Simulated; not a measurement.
Input (PBE/def2-TZVP):

Input for the program:
```yaml
crystal:
  periodic: [false, false, false]
  atoms:
    - {symbol: Si, position_ang: [-0.33090018, -0.00113587, 0.04276490]}
    - {symbol: F, position_ang: [-0.93079708, 1.41535415, -0.28043517]}
    - {symbol: F, position_ang: [-1.00348290, -1.05636039, -0.90850385]}
    - {symbol: F, position_ang: [-0.69092882, -0.36800522, 1.52821595]}
    - {symbol: Cl, position_ang: [1.66232245, 0.00570619, -0.21483535]}
basis:
  gaussian:
    orbitals: def2-TZVP
hamiltonian:
  xc: {name: PBE}
relax: {f_tol: 0.003, max_steps: 100}
```

Output:

```
Functional definition: PBE
integrals: 0.08 GiB planned
976 factors; their error is unknown
0.21 GiB of the device are held for the grids
0.75 GiB of device memory are held for the factors and their scratch space
mean field: 0.55 GiB planned
mean field evaluation 1: about -28541.1018 eV, gradient 5.8e1 eV
mean field evaluation 2: about -28528.4531 eV, gradient 1.1e2 eV
mean field evaluation 4: about -28545.4332 eV, gradient 1.8e0 eV
mean field evaluation 8: about -28545.4390 eV, gradient 4.4e-2 eV
mean field evaluation 16: about -28545.4292 eV, gradient 2.5e-5 eV
mean field -28545.42923326 eV, -1049.0251755354 hartree, gradient 2.5e-5 eV, S^2 0.000000; 0 other end points of the search recorded, 0 dependent functions left out
the calculation of the forces begins
reference -28545.42926368 eV, -1049.0251766535 hartree; 29, 29 occupied and 138, 138 virtual orbitals, 976 factors
relax step   1: F+E_penalty+E_count = -28545.42923326 eV  Δ(F+E_penalty+E_count) = +0.000e0 eV  max|allowed force component| = 5.068e-1 eV/Å  Δτ_max = 0.0000 Å  (27 SCF iters, accepted)
these checks for a lower state are left out or cut short: starts, cluster_reference, orbital_swaps, neighbouring_geometries, increment
integrals: 0.08 GiB planned
976 factors; their error is unknown
0.21 GiB of the device are held for the grids
0.75 GiB of device memory are held for the factors and their scratch space
mean field: 0.55 GiB planned
mean field -28545.43681266 eV, -1049.0254540734 hartree, gradient 9.4e-6 eV, S^2 0.000000; 0 other end points of the search recorded, 0 dependent functions left out
the calculation of the forces begins
reference -28545.43684307 eV, -1049.0254551907 hartree; 29, 29 occupied and 138, 138 virtual orbitals, 976 factors
relax step   2: F+E_penalty+E_count = -28545.43681266 eV  Δ(F+E_penalty+E_count) = -7.579e-3 eV  max|allowed force component| = 3.081e-1 eV/Å  Δτ_max = 0.0071 Å  (30 SCF iters, accepted)
these checks for a lower state are left out or cut short: starts, cluster_reference, orbital_swaps, neighbouring_geometries, increment
integrals: 0.08 GiB planned
976 factors; their error is unknown
0.21 GiB of the device are held for the grids
0.75 GiB of device memory are held for the factors and their scratch space
mean field: 0.55 GiB planned
mean field evaluation 32: about -28545.4404 eV, gradient 9.7e-6 eV
mean field -28545.44040513 eV, -1049.0255860940 hartree, gradient 9.7e-6 eV, S^2 0.000000; 0 other end points of the search recorded, 0 dependent functions left out
the calculation of the forces begins
reference -28545.44043549 eV, -1049.0255872097 hartree; 29, 29 occupied and 138, 138 virtual orbitals, 976 factors
relax step   3: F+E_penalty+E_count = -28545.44040513 eV  Δ(F+E_penalty+E_count) = -3.592e-3 eV  max|allowed force component| = 4.454e-2 eV/Å  Δτ_max = 0.0076 Å  (29 SCF iters, accepted)
these checks for a lower state are left out or cut short: starts, cluster_reference, orbital_swaps, neighbouring_geometries, increment
integrals: 0.08 GiB planned
976 factors; their error is unknown
0.21 GiB of the device are held for the grids
0.75 GiB of device memory are held for the factors and their scratch space
mean field: 0.54 GiB planned
mean field -28545.44043190 eV, -1049.0255870778 hartree, gradient 5.0e-5 eV, S^2 0.000000; 0 other end points of the search recorded, 0 dependent functions left out
the calculation of the forces begins
reference -28545.44046225 eV, -1049.0255881934 hartree; 29, 29 occupied and 138, 138 virtual orbitals, 976 factors
relax step   4: F+E_penalty+E_count = -28545.44043190 eV  Δ(F+E_penalty+E_count) = -2.677e-5 eV  max|allowed force component| = 1.367e-2 eV/Å  Δτ_max = 0.0007 Å  (20 SCF iters, accepted)
these checks for a lower state are left out or cut short: starts, cluster_reference, orbital_swaps, neighbouring_geometries, increment
integrals: 0.08 GiB planned
976 factors; their error is unknown
0.21 GiB of the device are held for the grids
0.75 GiB of device memory are held for the factors and their scratch space
mean field: 0.54 GiB planned
mean field -28545.44043735 eV, -1049.0255872780 hartree, gradient 4.3e-5 eV, S^2 0.000000; 0 other end points of the search recorded, 0 dependent functions left out
the calculation of the forces begins
reference -28545.44046770 eV, -1049.0255883936 hartree; 29, 29 occupied and 138, 138 virtual orbitals, 976 factors
relax step   5: F+E_penalty+E_count = -28545.44043735 eV  Δ(F+E_penalty+E_count) = -5.447e-6 eV  max|allowed force component| = 4.733e-4 eV/Å  Δτ_max = 0.0005 Å  (20 SCF iters, accepted)
integrals: 0.08 GiB planned
976 factors; their error is unknown
0.21 GiB of the device are held for the grids
0.75 GiB of device memory are held for the factors and their scratch space
mean field: 0.54 GiB planned
mean field -28545.44043735 eV, -1049.0255872780 hartree, gradient 4.3e-5 eV, S^2 0.000000; 1 other end points of the search recorded, 0 dependent functions left out
the calculation of the forces begins
reference -28545.44046770 eV, -1049.0255883936 hartree; 29, 29 occupied and 138, 138 virtual orbitals, 976 factors
Total energy: -28545.44046770 eV, -1049.0255883936 hartree
Atom 0 at    -0.329743    -0.001131     0.042614 Å, force    -0.000406    -0.000002     0.000053 eV/Å
Atom 1 at    -0.934076     1.427828    -0.283537 Å, force    -0.000016    -0.000157     0.000046 eV/Å
Atom 2 at    -1.007401    -1.065641    -0.917134 Å, force    -0.000008     0.000117     0.000116 eV/Å
Atom 3 at    -0.692094    -0.371227     1.541028 Å, force    -0.000042     0.000040    -0.000154 eV/Å
Atom 4 at     1.669528     0.005730    -0.215764 Å, force     0.000473     0.000002    -0.000061 eV/Å
Dipole moment:     0.135191     0.000465    -0.017474 e Å
```
